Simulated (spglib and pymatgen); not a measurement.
## LiMg$_{5}$ in Amm2

Space group Amm2 (No. 38); a = 5.121 Å, b = 3.149 Å, c = 16.308 Å, α = 90.00°, β = 90.00°, γ = 90.00°

```tsv
atom	site	symmetry	x	y	z
Li	2b	mm2	0.5000	0.5000	0.7222
Mg	2a	mm2	0.0000	0.0000	0.0001
Mg	2a	mm2	0.0000	0.0000	0.6682
Mg	2a	mm2	0.0000	0.0000	0.3317
Mg	2b	mm2	0.5000	0.5000	0.3870
Mg	2b	mm2	0.5000	0.5000	0.0574
```

### Question
Describe the stacking of atomic layers parallel to (010) and the surface mesh of an ideal cut.

### Answer
Surface mesh 5.121 Å × 16.308 Å, angle 90.0°, area 83.52 Å². The stacking repeats (up to a lateral shift) every 1.574 Å. Layers (atoms within 0.1 Å grouped), per mesh:

```json
[
 {"layer": "1", "height (Å)": "0.00", "atoms": "Li Mg5", "gap to next (Å)": "1.57"}
]
```

Coordinates from mp-1094599 of the Materials Project (computed, not measured). Analysis: spglib and pymatgen, 0.01 Å.
